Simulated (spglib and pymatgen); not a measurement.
**Rb: a form to analyse**

```
CELL_PARAMETERS angstrom
     -2.95451     2.95451     2.73084
      2.95451    -2.95451     2.73084
      2.95451     2.95451    -2.73084
ATOMIC_POSITIONS crystal
  Rb 0.00000 0.00000 0.00000
```

Task: Give the reciprocal lattice vectors (with 2π) and the volume of the Brillouin zone.

Result: rows in 1/Å:
```
0.0000  1.0633  1.1504
1.0633  0.0000  1.1504
1.0633  1.0633  0.0000
```

Zone volume 2.601 Å⁻³.

Task: How many irreducible k-points remain of a Γ-centred 12×12×12 mesh, with time reversal?

Result: 163 of 1728.

Coordinates from mp-639755 of the Materials Project (computed, not measured). Analysis: spglib and pymatgen, 0.01 Å.
